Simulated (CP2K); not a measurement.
CP2K 2026.2, DFT, PBE, Gaussian and plane waves, DZVP-MOLOPT bases, GTH-PBE potentials: Ba3LiN (from the phase in space group 194, mp-13288) (Li2N2Ba6), 10 atoms. Basis and mesh were picked for this test and aren't claimed converged.

```yaml
cell: 8.29, 8.29, 6.94 Å; 90, 90, 120°
task: scf
basis: Li=DZVP-MOLOPT-SR-GTH-q3 N=DZVP-MOLOPT-SR-GTH-q5 Ba=DZVP-MOLOPT-SR-GTH-q10
GLOBAL/RUN_TYPE: ENERGY_FORCE
GLOBAL/PRINT_LEVEL: LOW
QS/METHOD: GPW
QS/EPS_DEFAULT: 1e-12
MGRID/CUTOFF: 400 Ry
SCF/SCF_GUESS: ATOMIC
SCF/EPS_SCF: 1e-06
SCF/MAX_SCF: 150
SCF/DIAGONALIZATION/ALGORITHM: STANDARD
SCF/MIXING/METHOD: BROYDEN_MIXING
SCF/MIXING/ALPHA: 0.4
SCF/MIXING/NBUFFER: 8
SCF/ADDED_MOS: 9
SCF/SMEAR/METHOD: FERMI_DIRAC
SCF/SMEAR/ELECTRONIC_TEMPERATURE: [K] 300
KPOINTS/SCHEME: MONKHORST-PACK 4 4 4
KPOINTS/GAMMA_CENTERED: T
GLOBAL/PREFERRED_DIAG_LIBRARY: ELPA (default)
SCF/MIXING/BETA: 0.5 (default)
MGRID/NGRIDS: 4 (default)
basis_functions: 122
```

```xyz
10
Lattice="8.2891 0.0000 0.0000 -4.1445 7.1785 0.0000 0.0000 0.0000 6.9422" Properties=species:S:1:pos:R:3 pbc="T T T"
Li     4.1445     2.3928     5.2067
Li     0.0000     4.7857     1.7356
N      0.0000     0.0000     3.4711
N      0.0000     0.0000     0.0000
Ba     1.8366     1.0603     1.7356
Ba     2.3080     6.1182     5.2067
Ba     0.0000     2.1207     5.2067
Ba     4.1445     5.0579     1.7356
Ba     6.4525     1.0603     1.7356
Ba    -2.3080     6.1182     5.2067
```

Yardstick: the run with MGRID/REL_CUTOFF = 60 Ry, which is not proven converged either. Each setting ran once; only counts and results are compared.

Settings tried, all else as in the reference:
- MGRID/REL_CUTOFF = 20 Ry
- MGRID/REL_CUTOFF = 30 Ry
- MGRID/REL_CUTOFF = 40 Ry
- MGRID/REL_CUTOFF = 50 Ry

Q: Which settings reproduce the reference to 0.10 meV/atom in energy, 1.0 meV/Å in forces (largest component)?

A: Within it: MGRID/REL_CUTOFF = 50 Ry. Outside: MGRID/REL_CUTOFF = 40 Ry; MGRID/REL_CUTOFF = 20 Ry; MGRID/REL_CUTOFF = 30 Ry.

| setting | SCF iterations | energy against the reference | difference in forces (largest component) |
|---|---|---|---|
| the reference | 14 | — | — |
| MGRID/REL_CUTOFF = 50 Ry | 15 | under 0.001 meV/atom | 0.020 meV/Å |
| MGRID/REL_CUTOFF = 40 Ry | 15 | −0.065 meV/atom | 1.3 meV/Å |
| MGRID/REL_CUTOFF = 20 Ry | 14 | −3.5 meV/atom | 10 meV/Å |
| MGRID/REL_CUTOFF = 30 Ry | 14 | −0.41 meV/atom | 82 meV/Å |

Total energies are compared; such shifts often cancel in part in energy differences. The tolerance is a choice made for this comparison.
